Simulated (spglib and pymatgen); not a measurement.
## Hf(MnGe)6: a form to analyse

A powder of Hf(MnGe)6 is hexagonal.

Simulated powder pattern, Cu Kα, λ = 1.54184 Å (kinematic, ideal powder, no thermal factors, no anomalous dispersion; the 18 strongest lines at most, above 1 %, up to 2θ = 90°):

| 2θ (°) | I/Imax (%) |
|---|---|
| 10.87 | 14 |
| 22.94 | 17 |
| 33.02 | 13 |
| 35.26 | 79 |
| 38.98 | 49 |
| 40.94 | 51 |
| 41.86 | 100 |
| 44.53 | 27 |
| 46.87 | 35 |
| 49.08 | 25 |
| 53.57 | 20 |
| 58.03 | 12 |
| 63.27 | 15 |
| 65.77 | 21 |
| 67.79 | 23 |
| 74.56 | 29 |
| 80.18 | 29 |
| 87.50 | 9.9 |

Q: Index the lines and give the lattice centring and cell parameters.

A: Centring P, a = 5.091 Å, b = 5.091 Å, c = 8.138 Å, α = 90.00°, β = 90.00°, γ = 120.00°. Lines: 10.87° (0001), 22.94° (1 0 -1 1), 33.02° (0003), 35.26° (1 1 -2 0), 38.98° (1 0 -1 3), 40.94° (2 0 -2 0), 41.86° (1 1 -2 2), 44.53° (0004), 46.87° (2 0 -2 2), 49.08° (1 1 -2 3), 53.57° (2 0 -2 3), 58.03° (1 1 -2 4), 63.27° (3 0 -3 0), 65.77° (2 1 -3 3), 67.79° (3 0 -3 2), 74.56° (2 2 -4 0), 80.18° (1 1 -2 6), 87.50° (3 1 -4 3). The structure behind the pattern has space group P6/mmm (No. 191); the lines alone need not fix it.

Structure: Materials Project mp-22018, relaxed with DFT. Worked out with spglib and pymatgen to 0.01 Å.
